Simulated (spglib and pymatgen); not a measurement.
DyIn₂Ni: a form to analyse

```yaml
crystal:
  lattice:
    - [2.16502, -5.19299, 0.00000]
    - [2.16502, 5.19299, 0.00000]
    - [0.00000, 0.00000, 7.28645]
  atoms:
    - { symbol: Dy, position: [0.56860, 0.43140, 0.25000] }
    - { symbol: Dy, position: [0.43140, 0.56860, 0.75000] }
    - { symbol: In, position: [0.85593, 0.14407, 0.45046] }
    - { symbol: In, position: [0.14407, 0.85593, 0.54954] }
    - { symbol: In, position: [0.14407, 0.85593, 0.95046] }
    - { symbol: In, position: [0.85593, 0.14407, 0.04954] }
    - { symbol: Ni, position: [0.28848, 0.71152, 0.25000] }
    - { symbol: Ni, position: [0.71152, 0.28848, 0.75000] }
```

Problem. Convert this structure to an XYZ file.

Solution. 
```xyz
8
Lattice="2.1650 -5.1930 0.0000 2.1650 5.1930 0.0000 0.0000 0.0000 7.2865" Properties=species:S:1:pos:R:3 pbc="T T T"
Dy     2.1650    -0.7125     1.8216
Dy     2.1650     0.7125     5.4648
In     2.1650    -3.6967     3.2823
In     2.1650     3.6967     4.0042
In     2.1650     3.6967     6.9255
In     2.1650    -3.6967     0.3610
Ni     2.1650     2.1968     1.8216
Ni     2.1650    -2.1968     5.4648
```

Structure: Materials Project mp-1079916, relaxed with DFT. Analysis: spglib and pymatgen, 0.01 Å.
